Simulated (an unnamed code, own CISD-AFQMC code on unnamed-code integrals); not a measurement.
HFSSi, SMILES `F[Si]S` (excited triplet; F–Si–S–H torsion 89°) (charge 0, multiplicity 3). This triplet is an excited state, 2.28 eV above the relaxed singlet at the level frozen-core CCSD(T)/cc-pVTZ // PBE0-D3(BJ)/def2-TZVP (unnamed code).

Z-matrix (Å, degrees):
```
Si
F 1 1.6080
S 1 2.1026 2 120.32
H 3 1.3514 1 99.53 2 -89.27
```
Charge 0, spin multiplicity 3.

Frozen-core correlation energies in cc-pVDZ at a geometry from PBE0-D3(BJ)/def2-TZVP, on an HF energy of -786.48130 Ha (<S^2> = 2.01). Wave-function levels are from the unnamed code, the walk from an own CISD-AFQMC code on the unnamed code integrals (time step 0.005/Ha, trial state from CCSD amplitudes, largest double 0.04).

```
level     correlation energy (mHa)
--------  ------------------------
MP2                         -377.4
CCSD                        -403.1
CCSD(T)                     -412.7
CCSDT(Q)                    -414.8
```

### Question
What correlation energy does phaseless AFQMC give, and where does it lie among these levels?

### Answer
-414.8 ± 0.4 mHa (one standard error). AFQMC minus each level: MP2 -37.3 mHa, CCSD -11.6 mHa, CCSD(T) -2.0 mHa, CCSDT(Q) +0.0 mHa.
